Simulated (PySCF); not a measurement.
Gas-phase reaction: 4 F₂ + 3 C₄H₈ (cyclic) → 2 CH₂FCF₃ + 2 C₄H₁₀ (n-butane)

Method: PySCF energies plus ideal-gas RRHO corrections (1 bar). † marks an energy on the PBE0/def2-TZVP geometry and frequencies. All species are closed-shell singlets. B3LYP is the form with VWN-RPA correlation.

B3LYP/def2-TZVP† gives ΔH°(298 K) = -2147 kJ.

**Question.** What do PBE0/def2-SVP†, ωB97M-V/def2-TZVP†, r2SCAN/def2-TZVP† give?

**Answer.** PBE0/def2-SVP†: -2222 kJ; ωB97M-V/def2-TZVP†: -2176 kJ; r2SCAN/def2-TZVP†: -2184 kJ. For scale, ΔH°(298 K) is -2147 kJ at this level, -2176 kJ at ωB97M-V/def2-TZVP†, and runs from -2403 to -1655 kJ over the 18 levels computed.
